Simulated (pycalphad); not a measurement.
## Freezing of Al-Sn-Zn alloys with rising Zn

Source of the numbers: pycalphad with the COST 507 light-alloy database (1999); pressure 1 atm. The database dates from 1999; later assessments differ in places, in temperatures and in the compounds included. Phase fractions are per mole of atoms.

Scheil-Gulliver runs (no diffusion in the solid, steps of 2 K) beside full equilibrium.

```tsv
alloy	liquidus (K)	Scheil, half solid (K)	Scheil, 80 % solid (K)	Scheil, invariant end (K)	liquid left at that end	equilibrium solidus (K)
Al-12.35Sn-0.16Zn (at.%)	882	866	817	471	0.01	501
Al-12.35Sn-0.32Zn (at.%)	881	865	814	471	0.01	500
Al-12.35Sn-0.48Zn (at.%)	881	864	812	471	0.02	499
Al-12.35Sn-0.64Zn (at.%)	880	863	809	471	0.02	497
Al-12.35Sn-0.96Zn (at.%)	879	862	804	471	0.04	495
Al-12.35Sn-1.92Zn (at.%)	___	___	___	471	___	___
```

**Question.** Complete the blanks.

**Answer.** 
- Al-12.35Sn-1.92Zn (at.%), liquidus (K): 877
- Al-12.35Sn-1.92Zn (at.%), Scheil, half solid (K): 857
- Al-12.35Sn-1.92Zn (at.%), Scheil, 80 % solid (K): 788
- Al-12.35Sn-1.92Zn (at.%), liquid left at that end: 0.08
- Al-12.35Sn-1.92Zn (at.%), equilibrium solidus (K): 488
